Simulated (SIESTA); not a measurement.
A relaxation of the atoms of BeNi (P1, 2 atoms in the cell) with SIESTA.

Computed with LDA PW92, numerical atomic orbitals DZP, PseudoDojo LDA standard norm-conserving potentials (rewritten from UPF to PSML) (SIESTA 5.4.2).

The change in words: atoms moved at random; SCF.DM.Tolerance: 1.0E-04 → default; SCF.DM.Converge: default → false; SCF.H.Converge: default → false; SCF.FreeE.Converge: default → true; SCF.FreeE.Tolerance: default → 1.0E-03 eV; MD.TypeOfRun: default → CG; and 2 further keys. Reference geometry:
```
CELL_PARAMETERS angstrom
      2.58700     0.00000     0.00000
      0.00000     2.58700     0.00000
      0.00000     0.00000     2.58700
ATOMIC_POSITIONS crystal
  Be 0.00000 0.00000 0.00000
  Ni 0.50000 0.50000 0.50000
```

Reference input (self-consistent single point, DFT, LDA PW92, numerical atomic orbitals DZP, PseudoDojo LDA standard norm-conserving potentials (rewritten from UPF to PSML)): XC.functional = LDA; XC.authors = PW92; potentials = PseudoDojo LDA standard; PAO.BasisSize = DZP; PAO.EnergyShift = 0.005 Ry; MeshCutoff = 300 Ry; kgrid.MonkhorstPack = 9 9 9; OccupationFunction = FD; ElectronicTemperature = 0.1 eV; PAO.Polarization.NonPerturbative = true; MaxSCFIterations = 150; SCF.Mixer.Method = Pulay. This run's input differs from it in these lines:

```diff
@@ -18,4 +18,4 @@
 %block AtomicCoordinatesAndAtomicSpecies
-     0.000000000    0.000000000    0.000000000  1
-     1.293500000    1.293500000    1.293500000  2
+     0.010785203   -0.001205542   -0.009209720  1
+     1.282714797    1.294705542    1.302709720  2
 %endblock AtomicCoordinatesAndAtomicSpecies
@@ -40,4 +40,10 @@
 SCF.Mixer.History            8
-SCF.DM.Tolerance             1.0E-04
+SCF.DM.Converge              false
+SCF.H.Converge               false
+SCF.FreeE.Converge           true
+SCF.FreeE.Tolerance          1.0E-03 eV
 Diag.ParallelOverK           true
+MD.TypeOfRun                 CG
+MD.Steps                     40
+MD.MaxForceTol               0.03 eV/Ang
 WriteForces                  true
```

Output, abridged:

```
        iscf     Eharris(eV)        E_KS(eV)     FreeEng(eV)     dDmax    Ef(eV) dHmax(eV)
   scf:    1    -4853.496712    -4919.954585    -4919.983533 13.862606 -6.735069 28.347269
   scf:    2    -4944.427523    -4934.161692    -4934.190251  5.441531 -8.639868 13.889985
   scf:    3    -4939.400351    -4938.582932    -4938.613594  3.603773-10.230629  1.188837
   scf:    4    -4938.582830    -4938.582881    -4938.613543  0.000151-10.230846  1.191796
SCF Convergence by FreeE criterion
|FreeE_i-FreeE_(i-1)| (eV) <     0.00100000
max |DM_out - DM_in|         :     0.0001506176
max |H_out - H_in|      (eV) :     1.1917963479
SCF cycle converged after 4 iterations

Using DM_out to compute the final energy and forces

siesta: E_KS(eV) =            -4938.5829

siesta: E_KS - E_eggbox =     -4938.5829

siesta: Atomic forces (eV/Ang):
     1   -0.130328    0.014601    0.110136
     2    0.129913   -0.014700   -0.110224
   Tot   -0.000415   -0.000100   -0.000088
   Max    0.130328
   Res    0.098802    sqrt( Sum f_i^2 / 3N )
   Max    0.130328    constrained

Stress tensor Voigt[x,y,z,yz,xz,xy] (kbar):      154.44      154.02      154.42       -0.01        0.48        0.06
(Free)E + p*V (eV/cell)    -4940.2809
Target enthalpy (eV/cell)    -4938.6135

   [... lines left out ...]
outcell: Cell volume (Ang**3)        :     17.3137
        iscf     Eharris(eV)        E_KS(eV)     FreeEng(eV)     dDmax    Ef(eV) dHmax(eV)
outcell: Cell volume (Ang**3)        :     17.3137
        iscf     Eharris(eV)        E_KS(eV)     FreeEng(eV)     dDmax    Ef(eV) dHmax(eV)
siesta: FreeEng =     -4938.623685
   [... lines left out ...]
siesta:     0.090746   -0.000001   -0.000003
siesta:    -0.000001    0.090725   -0.000005
siesta:    -0.000003   -0.000005    0.090762

siesta: Cell volume =         17.313676 Ang**3

siesta: Pressure (static):
siesta:                Solid            Molecule  Units
siesta:          -0.00098833         -0.00098816  Ry/Bohr**3
siesta:          -0.09074425         -0.09072861  eV/Ang**3
siesta:        -145.38831765       -145.36326689  kBar
```

The run converged. 

Summary of the result:
```
Quantity                                     Result
------------------------------------  -------------
Free energy E − TS                    -4938.6237 eV
Fermi level (on the code's own zero)      -10.23 eV
Pressure                                 -14.54 GPa
Largest force (vector length)            0.029 eV/Å
Relaxation steps                                  3
```

The starting cell comes from a database of computed structures (which also holds hypothetical and non-ambient phases and stackings), without a prior relaxation at this level. For this run, on top of that: atoms moved at random. Spin polarisation is off. Values carry the incompleteness of an atom-centred basis.
